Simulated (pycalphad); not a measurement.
# Phase fractions of Ti-47.9Fe (at.%)

Computed with pycalphad from the COST 507 light-alloy database (1999), at 1 atm. These are 1990s assessments: newer ones move some temperatures and phases. Amounts are mole fractions of atoms. Kinetics are ignored, which matters at the lower temperatures.

| T (K) | liquid | FETI | bcc | hcp |
|---|---|---|---|---|
| 1600 | 1.000 | - | - | - |
| 1500 | 0.161 | 0.839 | - | - |
| 1400 | 0.112 | 0.888 | - | - |
| 1300 | - | 0.926 | 0.074 | - |
| 1200 | - | 0.931 | 0.069 | - |
| 1100 | - | 0.936 | 0.064 | - |
| 1000 | - | 0.940 | 0.060 | - |
| 900 | - | 0.943 | 0.057 | - |
| 800 | - | 0.958 | - | 0.042 |
| 700 | - | 0.958 | - | 0.042 |
| 600 | - | 0.958 | - | 0.042 |
| 500 | - | 0.958 | - | 0.042 |

Database names, with the compositions (at.%) that they take in these runs: FETI: Ti 50 Fe 50.
